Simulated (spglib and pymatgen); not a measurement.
## HgPd₃ in I4/mmm

```cif
data_Hg2Pd6
_chemical_formula_sum 'Hg2 Pd6'
_space_group_name_H-M_alt 'I4/mmm'
_space_group_IT_number 139
_space_group_name_Hall '-I 4 2'
_cell_length_a 4.01578
_cell_length_b 4.01578
_cell_length_c 8.05735
_cell_angle_alpha 90.000
_cell_angle_beta 90.000
_cell_angle_gamma 90.000
loop_
_atom_site_label
_atom_site_type_symbol
_atom_site_symmetry_multiplicity
_atom_site_Wyckoff_symbol
_atom_site_fract_x
_atom_site_fract_y
_atom_site_fract_z
_atom_site_occupancy
Hg1 Hg 2 a 0.00000 0.00000 0.00000 1
Pd1 Pd 4 d 0.00000 0.50000 0.25000 1
Pd2 Pd 2 b 0.00000 0.00000 0.50000 1
```

Decompose the zone-centre vibrations into irreducible representations and say which are IR or Raman active.

Point group 4/mmm, 4 atoms in the primitive cell, 12 modes. Γ = B1g + Eg + 3A2u + 3Eu. Acoustic: A2u + Eu. IR active: 2A2u + 2Eu. Raman active: B1g + Eg. Silent: none. (Labels as in phonopy's character tables, standard setting.)

Coordinates from mp-1184658 of the Materials Project (computed, not measured). (spglib and pymatgen; tolerance 0.01 Å.)
